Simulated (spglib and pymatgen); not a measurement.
Input:

```yaml
crystal:
  lattice:
    - [7.38881, 0.00000, 0.00000]
    - [0.00000, 10.14187, 0.00000]
    - [0.00000, 0.00000, 6.60495]
  atoms:
    - { symbol: La, position: [0.66832, 0.06916, 0.32910] }
    - { symbol: La, position: [0.33168, 0.93084, 0.67090] }
    - { symbol: La, position: [0.83168, 0.93084, 0.82910] }
    - { symbol: La, position: [0.16832, 0.06916, 0.17090] }
    - { symbol: La, position: [0.16832, 0.43084, 0.17090] }
    - { symbol: La, position: [0.83168, 0.56916, 0.82910] }
    - { symbol: La, position: [0.33168, 0.56916, 0.67090] }
    - { symbol: La, position: [0.66832, 0.43084, 0.32910] }
    - { symbol: La, position: [0.55074, 0.25000, 0.85049] }
    - { symbol: La, position: [0.44926, 0.75000, 0.14951] }
    - { symbol: La, position: [0.94926, 0.75000, 0.35049] }
    - { symbol: La, position: [0.05074, 0.25000, 0.64951] }
    - { symbol: Ru, position: [0.87333, 0.25000, 0.05488] }
    - { symbol: Ru, position: [0.12667, 0.75000, 0.94512] }
    - { symbol: Ru, position: [0.62667, 0.75000, 0.55488] }
    - { symbol: Ru, position: [0.37333, 0.25000, 0.44512] }
```

Task: What is the symmetry of this crystal? Give space group, standard cell and sites.

Result: Orthorhombic, point group mmm, Pearson symbol oP16; the primitive cell holds 16 atoms. Sites, in one of the equivalent choices of origin:

Space group Pnma (No. 62); a = 7.389 Å, b = 10.142 Å, c = 6.605 Å, α = 90.00°, β = 90.00°, γ = 90.00°

| atom | site | symmetry | x | y | z |
|---|---|---|---|---|---|
| La | 8d | 1 | 0.1683 | 0.0692 | 0.1709 |
| La | 4c | .m. | 0.0507 | 0.2500 | 0.6495 |
| Ru | 4c | .m. | 0.3733 | 0.2500 | 0.4451 |

Structure: Materials Project mp-1189592, relaxed with DFT. Analysis: spglib and pymatgen, 0.01 Å.
